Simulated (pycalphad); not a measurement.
**Effect of Ti content in W-Ti**

Computed with pycalphad from the COST 507 light-alloy database (1999), at 1 atm. No gas phase is included, though pure Ti would boil below 3407 °C. The database dates from 1999; later assessments differ in places, in temperatures and in the compounds included. Phase fractions are per mole of atoms. Kinetics are ignored, which matters at the lower temperatures.

| alloy | liquidus (°C) | first solid | solidus (°C) | phases at 502 °C |
|---|---|---|---|---|
| W-0.96Ti (at.%) | [?] | BCC_A2 | [?] | BCC_A2 1.00 |
| W-2.89Ti (at.%) | 3378 | BCC_A2 | 3260 | BCC_A2 1.00 |
| W-3.85Ti (at.%) | 3363 | BCC_A2 | 3208 | BCC_A2 1.00 |
| W-5.77Ti (at.%) | 3336 | BCC_A2 | 3104 | BCC_A2 1.00 |
| W-11.55Ti (at.%) | 3261 | BCC_A2 | 2790 | BCC_A2 1.00 |
| W-15.4Ti (at.%) | 3215 | BCC_A2 | 2606 | BCC_A2 1.00 |

Q: Complete the blanks.

A: 
- W-0.96Ti (at.%), liquidus (°C): 3407
- W-0.96Ti (at.%), solidus (°C): 3366

BCC_A2 is bcc.
